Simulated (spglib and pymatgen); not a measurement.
**Si2H2S3 in P-42₁c**

Space group P-42₁c (No. 114); a = b = 7.893 Å, c = 8.869 Å, α = β = γ = 90.00°

```
atom  site  symmetry       x       y       z
----  ----  --------  ------  ------  ------
Si      8e         1  0.7993  0.0665  0.1322
H       8e         1  0.1539  0.3874  0.2723
S       4c       2..  0.0000  0.0000  0.2826
S       8e         1  0.1430  0.7141  0.0009
```

Expand the sites to the full conventional cell.

28 atoms, in fractional coordinates:

```
atom       x       y       z
----  ------  ------  ------
Si    0.0665  0.2007  0.8678
Si    0.2007  0.9335  0.1322
Si    0.2993  0.4335  0.3678
Si    0.4335  0.7007  0.6322
Si    0.5665  0.2993  0.6322
Si    0.7007  0.5665  0.3678
Si    0.7993  0.0665  0.1322
Si    0.9335  0.7993  0.8678
H     0.1126  0.3461  0.7723
H     0.1539  0.3874  0.2723
H     0.3461  0.8874  0.2277
H     0.3874  0.8461  0.7277
H     0.6126  0.1539  0.7277
H     0.6539  0.1126  0.2277
H     0.8461  0.6126  0.2723
H     0.8874  0.6539  0.7723
S     0.0000  0.0000  0.2826
S     0.0000  0.0000  0.7174
S     0.5000  0.5000  0.2174
S     0.5000  0.5000  0.7826
S     0.1430  0.7141  0.0009
S     0.2141  0.6430  0.5009
S     0.2859  0.1430  0.9991
S     0.3570  0.2141  0.4991
S     0.6430  0.7859  0.4991
S     0.7141  0.8570  0.9991
S     0.7859  0.3570  0.5009
S     0.8570  0.2859  0.0009
```

Structure: Materials Project mp-28090, relaxed with DFT. By spglib and pymatgen, symprec 0.01 Å.
